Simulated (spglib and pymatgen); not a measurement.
Space group Pnma (No. 62); a = 12.535 Å, b = 4.105 Å, c = 14.835 Å, α = β = γ = 90.00°

| atom | site | symmetry | x | y | z |
|---|---|---|---|---|---|
| Sr | 4c | .m. | 0.2406 | 0.7500 | 0.3348 |
| Er | 4c | .m. | 0.0621 | 0.7500 | 0.1108 |
| Er | 4c | .m. | 0.4174 | 0.2500 | 0.0982 |
| Se | 4c | .m. | 0.2052 | 0.2500 | 0.1697 |
| Se | 4c | .m. | 0.1282 | 0.2500 | 0.4702 |
| Se | 4c | .m. | 0.0272 | 0.2500 | 0.7157 |
| Se | 4c | .m. | 0.4104 | 0.2500 | 0.4234 |

**Question.** How many optical modes are there at Γ, of which symmetry, and which show in IR and Raman spectra?

**Answer.** Point group mmm, 28 atoms in the primitive cell, 84 modes. Γ = 14Ag + 7B1g + 14B2g + 7B3g + 7Au + 14B1u + 7B2u + 14B3u. Acoustic: B1u + B2u + B3u. IR active: 13B1u + 6B2u + 13B3u. Raman active: 14Ag + 7B1g + 14B2g + 7B3g. Silent: 7Au. (Labels as in phonopy's character tables, standard setting.)

Structure: Materials Project mp-1193520, relaxed with DFT. (spglib and pymatgen; tolerance 0.01 Å.)
